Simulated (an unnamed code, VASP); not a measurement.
# Cross-check of GeN between VASP and the unnamed code

Wanted: the spread between two codes on one cell, functional and k mesh. The cell is generated by rule, not measured, and may not be a known phase. The cell is taken from a series of runs on this material, whose earlier steps may have relaxed, scaled, displaced or heated it; both programs get it as it stands.

Main program and level: unnamed code; plane waves, with VASP 6.6.1 beside it; PBEsol.

The structure was built from a prototype and need not be the compound's stable phase.

**1. The structure**

It takes space group F-43m (No. 216, cubic). Conventional cell: a = 5.218 Å, b = 5.218 Å, c = 5.218 Å, α = 90.00°, β = 90.00°, γ = 90.00°. Ge has 4 N at 2.26 Å nearest. Nearest to N lie 4 Ge at 2.26 Å. Farther neighbours and most contacts between anions are not listed.

Coordinates:

```cif
data_structure
_symmetry_space_group_name_H-M 'P 1'
_symmetry_Int_Tables_number 1
_cell_length_a 3.6900
_cell_length_b 3.6900
_cell_length_c 3.6900
_cell_angle_alpha 60.000
_cell_angle_beta 60.000
_cell_angle_gamma 60.000
_cell_volume 35.53
loop_
_atom_site_label
_atom_site_type_symbol
_atom_site_fract_x
_atom_site_fract_y
_atom_site_fract_z
_atom_site_occupancy
Ge1 Ge 0.00000 0.00000 0.00000 1
N2 N 0.75000 0.75000 0.75000 1
```

**2. VASP: single point, PBEsol**

With cell and atoms fixed, the geometry can't cause a difference; cores, projectors, grids and the points listed under the comparison can.

Lines of VASP's logs that name or quote its potential files are left out.

INCAR

```
SYSTEM = GeN
PREC = Accurate
ENCUT = 600
EDIFF = 1E-06
NELM = 120
ISMEAR = 0
SIGMA = 0.1
LREAL = .FALSE.
ALGO = Normal
GGA = PS
NBANDS = 15
LORBIT = 11
LWAVE = .FALSE.
LCHARG = .FALSE.
ISIF = 2
LASPH = .TRUE.
GGA_COMPAT = .FALSE.
```

POSCAR

```
GeN
1.0
    0.0000000000      2.6092400000      2.6092400000
    2.6092400000      0.0000000000      2.6092400000
    2.6092400000      2.6092400000      0.0000000000
Ge N
1 1
Direct
    0.0000000000      0.0000000000      0.0000000000
    0.7500000000      0.7500000000      0.7500000000
```

KPOINTS

```
Automatic mesh
0
Gamma
6 6 6
0 0 0
```

The projector-augmented-wave data sets are Ge_d and N (PBE family, release 64).

Run with:

```console
$ mpirun -np 1 vasp_std
```

Numbers of over 12 decimals in the logs are rounded to 6 here.

Output:

```text
[banner, memory and clock lines left out]
running    1 mpi-ranks, on    1 nodes
 distrk:  each k-point on    1 cores,    1 groups
 distr:  one band on    1 cores,    1 groups

 POSCAR found type information on POSCAR GeN
 POSCAR found :  2 types and       2 ions
|                                                                             |
|               ----> ADVICE to this user running VASP <----                  |
|                                                                             |
|     You enforced a specific xc type in the INCAR file but a different       |
|     [... a line on the potential file left out ...]
|     I HOPE YOU KNOW WHAT YOU ARE DOING!                                     |
|                                                                             |

 LDA part: xc-table for (Slater+PW92), standard interpolation
 POSCAR, INCAR and KPOINTS ok, starting setup
 FFT: planning ... GRIDC
 FFT: planning ... GRID_SOFT
 FFT: planning ... GRID
 WAVECAR not read
 entering main loop
       N       E                     dE             d eps       ncg     rms          rms(c)
DAV:   1     0.121159994630E+03    0.12116E+03   -0.10609E+04   522   0.315E+03
DAV:   2     0.261252874064E+01   -0.11855E+03   -0.11311E+03   578   0.571E+02
DAV:   3    -0.126863581251E+02   -0.15299E+02   -0.15210E+02   515   0.120E+02
DAV:   4    -0.130916209453E+02   -0.40526E+00   -0.40519E+00   627   0.220E+01
DAV:   5    -0.130979020644E+02   -0.62811E-02   -0.62811E-02   522   0.304E+00    0.587E+00
DAV:   6    -0.120550335183E+02    0.10429E+01   -0.67368E+00   727   0.205E+01    0.317E+00
DAV:   7    -0.119475350229E+02    0.10750E+00   -0.54428E-01   554   0.548E+00    0.133E+00
DAV:   8    -0.119341950980E+02    0.13340E-01   -0.10458E-01   522   0.295E+00    0.582E-01
DAV:   9    -0.119313056741E+02    0.28894E-02   -0.89517E-03   600   0.922E-01    0.165E-01
DAV:  10    -0.119315519946E+02   -0.24632E-03   -0.66675E-04   536   0.218E-01    0.866E-02
DAV:  11    -0.119315101177E+02    0.41877E-04   -0.62325E-05   620   0.873E-02    0.260E-02
DAV:  12    -0.119315096475E+02    0.47024E-06   -0.95321E-06   587   0.396E-02
   1 F= -.11931510E+02 E0= -.11929508E+02  d E =-.400424E-02
```

Hardware: 1 MPI rank of Intel Xeon Platinum 8259CL at 2.50GHz (Skylake/Cascade Lake), shared host.

OUTCAR, selected parts (step 2):

```text
ion  position               nearest neighbor table
   1  0.000  0.000  0.000-   2 2.26   2 2.26   2 2.26   2 2.26
   2  0.750  0.750  0.750-   1 2.26   1 2.26   1 2.26   1 2.26

  LATTYP: Found a face centered cubic cell.
 ALAT       =     5.2184800000

 Subroutine GETGRP returns: Found 24 space group operations
 (whereof 24 operations were pure point group operations)

The static configuration has the point symmetry T_d .

 Found     16 irreducible k-points:

   k-points           NKPTS =     16   k-points in BZ     NKDIM =     16   number of bands    NBANDS=     15

   dimension x,y,z NGX =    30 NGY =   30 NGZ =   30
   dimension x,y,z NGXF=    60 NGYF=   60 NGZF=   60

   ENCUT  =  600.0 eV  44.10 Ry    6.64 a.u.   7.37  7.37  7.37*2*pi/ulx,y,z

   NELECT =      19.0000    total number of electrons

 k-points in reciprocal lattice and weights: Automatic mesh
   0.00000000  0.00000000  0.00000000       0.005
   0.16666667  0.00000000  0.00000000       0.037
   0.33333333  0.00000000  0.00000000       0.037
   0.50000000  0.00000000  0.00000000       0.019
   0.16666667  0.16666667  0.00000000       0.028
   0.33333333  0.16666667  0.00000000       0.111
   0.50000000  0.16666667  0.00000000       0.111
  -0.33333333  0.16666667  0.00000000       0.111
  -0.16666667  0.16666667  0.00000000       0.056
[...]
-0.33333333  0.33333333  0.16666667       0.111
  -0.33333333  0.50000000  0.16666667       0.056

 average (electrostatic) potential at core
       1 -75.7802       2 -65.5378

 E-fermi :   3.6404

 k-point     1 :       0.0000    0.0000    0.0000
  band No.  band energies     occupation
    ...
      6     -11.6862      2.00000
      7      -0.8537      2.00000
      8       1.5546      2.00000
      9       1.5546      2.00000
     10       1.5546      2.00000
     11       7.4979      0.00000
     12       7.4979      0.00000
     13       7.4979      0.00000
     14      12.1410      0.00000
     15      16.8249      0.00000

 k-point     2 :       0.1667    0.0000    0.0000
  band No.  band energies     occupation
    ...
      6     -11.4321      2.00000
      7      -2.0093      2.00000
      8       1.3607      2.00000
      9       1.3607      2.00000
     10       2.1306      2.00000
     11       6.9816      0.00000
     12       7.7778      0.00000
     13       7.7778      0.00000
     14      13.5115      0.00000
     15      15.1893      0.00000

 k-point     3 :       0.3333    0.0000    0.0000
  band No.  band energies     occupation
    ...
      6     -10.8155      2.00000
      7      -3.7567      2.00000
      8       1.0288      2.00000
      9       1.0288      2.00000
     10       2.2672      2.00000
     11       7.2931      0.00000
     12       8.0996      0.00000
     13       8.0996      0.00000
     14      13.4787      0.00000
     15      15.1899      0.00000

  Total       -4.0420187     -4.0420187     -4.0420187      0.0000000     -0.0000000     -0.0000000
  in kB     -182.2790761   -182.2790761   -182.2790761      0.0000000     -0.0000000     -0.0000000
  external PRESSURE =    -182.2790761 kB  Pullay stress =       0.0000000 kB

  energy-cutoff  :      600.00
  volume of cell :       35.53
      direct lattice vectors                 reciprocal lattice vectors
     0.000000000  2.609240000  2.609240000    -0.191626681  0.191626681  0.191626681
     2.609240000  0.000000000  2.609240000     0.191626681 -0.191626681  0.191626681
     2.609240000  2.609240000  0.000000000     0.191626681  0.191626681 -0.191626681

 POSITION                                       TOTAL-FORCE (eV/Angst)
 -----------------------------------------------------------------------------------
      0.00000      0.00000      0.00000         0.000000     -0.000000     -0.000000
      3.91386      3.91386      3.91386        -0.000000      0.000000      0.000000
 -----------------------------------------------------------------------------------
    total drift:                                0.000000      0.000000      0.000000

  FREE ENERGIE OF THE ION-ELECTRON SYSTEM (eV)
  ---------------------------------------------------
  free  energy   TOTEN  =       -11.9315096475 eV

  energy  without entropy=      -11.9275054106  energy(sigma->0) =      -11.92950753

 total charge
# of ion       s       p       d       tot
------------------------------------------
    1        1.226   0.772  10.042  12.040
    2        1.315   2.146   0.000   3.461
--------------------------------------------------
tot          2.541   2.917  10.042  15.501

[... 3 further parts left out ...]
```

The run ends at a pressure of -18.23 GPa.

**3. The unnamed code: single point, PBEsol**

The unnamed code runs on its default PAW (the set named soft_2) files.

The same cell, functional, mesh and smearing now go to the unnamed code, which takes its cutoff from its data sets.

input.yaml

```yaml
crystal:
  lattice:
    - [0.0, 2.60924, 2.60924]
    - [2.60924, 0.0, 2.60924]
    - [2.60924, 2.60924, 0.0]
  atoms:
    - { symbol: Ge, position: [0.0, 0.0, 0.0] }
    - { symbol: "N", position: [0.75, 0.75, 0.75] }
kpoints:
  mp_grid: { grid: [6, 6, 6] }
hamiltonian:
  xc: pbesol
scf:
  occupations: { method: gaussian, width: 0.1 }
output:
  forces: true
  stress: true
  eigenvalues: true
```

Run with:

```console
$ dft run input.yaml --threads 4 --pin off --max-ram 8192MiB --backend cpu --events-out ev --progress --plain --runs-dir out
```

Output:

```text
Engine: dft, aarch64-unknown-linux-gnu
Pseudopotentials: kind: paw
Pseudopotential: Ge, paw, valence charge 14, recommended cutoff 420 eV (normal), Ge.paw
Pseudopotential: N, paw, valence charge 5, recommended cutoff 420 eV (normal), N.paw
Functional definition: PBEsol
  exchange = pbesol_x
  correlation = pbesol_c
Crystal: 2 atoms, lattice volume = 35.528 Å³
Basis set: ecut = 420 eV, 725 PW (Γ), exchange–correlation on 50×50×50 points (8 copies of the dense FFT grid, shifted against one another)
Bands: 14, of which v1, the nominal top of the filled ones, is band 10 counted from 1 (9 counted from 0)
Symmetry: 24 space group operations
Space group: F-43m (ITA 216), of the structure as read, at distance tolerance 3.3e-5 Å
k-points: 16 of 216 (time reversal used)
Non-local potential: Ge, projectors of the file, l = 0: 2, l = 1: 2, l = 2: 3, l = 3: 1
Non-local potential: N, projectors of the file, l = 0: 2, l = 1: 2, l = 2: 1
PAW form: soft (Blöchl's): semilocal exchange-correlation on the pseudo side does not see the compensation charge
PAW frozen core: Ge, regenerated for the run's functional, and the local potential with it (the file was generated under x = pbe(κ = 0.804, μ = 0.219515), c = pbe(β = 0.066725))
PAW frozen core: N, regenerated for the run's functional, and the local potential with it (the file was generated under x = pbe(κ = 0.804, μ = 0.219515), c = pbe(β = 0.066725))
PAW one-centre angular grid: Ge, 590 points (default); XC on 64 Gauss nodes
PAW one-centre angular grid: N, 110 points (default); XC on 64 Gauss nodes
Initial density: superposition of atomic densities (neutral atoms: chi_scale 0, normalization atom), corrected by the library's trained network
Initial wavefunctions: pseudopotential atomic-orbital guess
Functional: x = pbesol(κ = 0.804, μ = 0.123457), c = pbesol(β = 0.046)
SCF iter   1: F=—  HF=-4630.355265 eV  |F-HF|=—  |Δ(HF+E_count)|=         —  Δρ=9.48e-3  dr2=3.38e-2  ethr=1.77e-3  ⟨swp⟩=5.2  Hψ=1186  notcnv=0
preconditioner: auto → LDOS  [insulator: Δε(μ)=0.206 eV  Ē_g=21.025 eV  σ=0.100 eV  W_gap=0.85  n_scr=14 (ndim 8)  ℏωp=27.2 eV  f_vac=0.030  D(μ)=0.90/eV (n_scr^D=8)  ε∞_Penn≈2.7  β→1.0]
SCF iter   2: F=—  HF=-4630.348530 eV  |F-HF|=—  |Δ(HF+E_count)|=   6.73e-3  Δρ=1.74e-3  dr2=5.92e-4  ethr=1.78e-4  ⟨swp⟩=2.9  Hψ=541  notcnv=0  defer=1
preconditioner: auto → none  [insulator: Δε(μ)=0.291 eV  Ē_g=21.102 eV  σ=0.100 eV  W_gap=0.91  n_scr=14 (ndim 8)  ℏωp=27.2 eV  f_vac=0.030  D(μ)=0.80/eV (n_scr^D=0)  ε∞_Penn≈2.7  β→0.5]
SCF iter   3: F=—  HF=-4630.348296 eV  |F-HF|=—  |Δ(HF+E_count)|=   2.34e-4  Δρ=1.81e-3  dr2=1.30e-3  ethr=3.11e-6  ⟨swp⟩=2.0  Hψ=372  notcnv=0  defer=1
SCF iter   4: F=—  HF=-4630.347909 eV  |F-HF|=—  |Δ(HF+E_count)|=   3.87e-4  Δρ=2.79e-4  dr2=1.64e-5  ethr=3.11e-6  ⟨swp⟩=2.0  Hψ=372  notcnv=0  defer=1
SCF iter   5: F=—  HF=-4630.347922 eV  |F-HF|=—  |Δ(HF+E_count)|=   1.29e-5  Δρ=3.98e-5  dr2=7.38e-7  ethr=8.66e-8  ⟨swp⟩=1.9  Hψ=254  notcnv=0  defer=1
SCF iter   6: F=-4630.347922 eV  HF=-4630.347922 eV  |F-HF|=7.19e-11  |Δ(HF+E_count)|=   1.35e-7  Δρ=3.34e-6  dr2=2.29e-9  ethr=5.26e-10  ⟨swp⟩=5.6  Hψ=942  notcnv=0
SCF 1 converged in 6 iterations: F = -4630.347922 eV  dr2 = 2.29e-9
  greatest PAW one-centre occupation: 0.998 electrons in one spin orbital (limit 2), on the Ge atom at site 0 (counted from 0), in its partial waves of l = 2
SCF converged after 6 iterations
Free energy (F): -4630.347922 eV
Harris-Foulkes:  -4630.347922 eV  (|F-HF|=7.19e-11)
Internal energy: -4630.343922 eV  (E = F + TS)
E sigma→0 (E₀):  -4630.345922 eV
Entropy (-TS):   -0.004000 eV (-2.000 meV/atom)
Fermi energy:    6.540362 eV
--- Per-component energies (eV) ---
  E_band       = -184.064012
  E_kinetic    = 229.481098
  E_local      = -2670.576963  (includes V_loc(G=0)·N_el)
  E_nonlocal   = 463.330787
  E_hartree    = 1127.263535
  E_xc         = -130.644637
  E_vxc        = -135.535192  (∫ρ·V_xc dr)
  E_paw        = -2097.281269  (= ΣΔE_a)
  E_vpaw       = -325.289921  (= ΣTr[D̂ρ^β])
  E_aug_tail   = 0.000487  (compensation charges beyond the density's cutoff)
  E_ewald      = -1552.862994
  E_core_change = 0.946035  (= ΣΔE_core)
  E_smearing   = -0.004000  (= −TS)
  E_closure    = -0.000000  (closes the sum)
  Σ components = -4630.347922   (vs F -4630.347922, Δ=0.00e0)
--- Forces (eV/Å), atoms counted from 1 ---
  atom   1  Ge     0.00000000    -0.00000000     0.00000000
  atom   2  N     -0.00000000     0.00000000     0.00000000
  max |Σ_I F_I| component: 2.22e-16 eV/Å
--- Stress (GPa, compression-positive) ---
      -18.088481      -0.000000      -0.000000
        0.000000     -18.088481       0.000000
       -0.000000       0.000000     -18.088481
  P = ⅓ Tr σ = -18.0885 GPa (-180.885 kbar)
--- Band table (eV; the first three rows and the last of 16) ---
  k-point 0: bands = [... 6 lower, 2.0441, 4.4559, 4.4559, 4.4559, 10.4014, 10.4014, 10.4014, 15.0405]
  k-point 1: bands = [... 6 lower, 0.8906, 4.2627, 4.2627, 5.0311, 9.8843, 10.6808, 10.6808, 16.4109]
  k-point 2: bands = [... 6 lower, -0.8552, 3.9308, 3.9308, 5.1672, 10.1940, 11.0015, 11.0015, 16.3736]
  k-point 15: bands = [... 6 lower, -1.7694, 2.2203, 2.2623, 7.8868, 8.2485, 11.2967, 13.0512, 14.0027]
```

Run time: 0.38 s. Hardware: 4 threads of Arm Neoverse V2, shared host; peak memory 0.28 GiB.

Reading the cycles: dr2 is the Hartree energy of the density residual (eV), the measure of convergence; HF is the Harris–Foulkes estimate of the energy, which meets the free energy F at convergence.

The run ends at a pressure of -18.09 GPa.

**4. Comparison**

Known differences besides the potentials themselves: the cutoff is 420 eV in the unnamed code and 600 eV in VASP; the unnamed code makes its cores anew for this functional, VASP keeps those of its PBE data sets. Total energies have different zeros and are not compared.

The two programs side by side:

| quantity | unnamed code | VASP | difference |
| --- | --- | --- | --- |
| pressure (GPa) | -18.09 | -18.23 | +0.14 |

**5. What came out**

```json
{"difference in pressure (single point, PBEsol)": "0.14 GPa"}
```

What this shows: The difference in pressure is 0.14 GPa (single point, PBEsol), within the 1 GPa picked in this series as the mark of a large difference. Such differences can come from data sets, numerical settings and the points named under the comparisons, not from the functional's error against experiment.

[Lines on the potential files, build, host, timing and source positions are cut from VASP's logs without a mark.]

[Logs are printed without paths, hosts, clocks, repeated set-up lines and the standing remarks that a program may print on its own settings, such as how far it seeks lower states.]

[Hosts, paths, dates, database ids (printed as entryN), source tags and the programs' standing remarks are cut or masked in the printed files.]

[VASP runs that did not converge can be left out without a line of their own.]
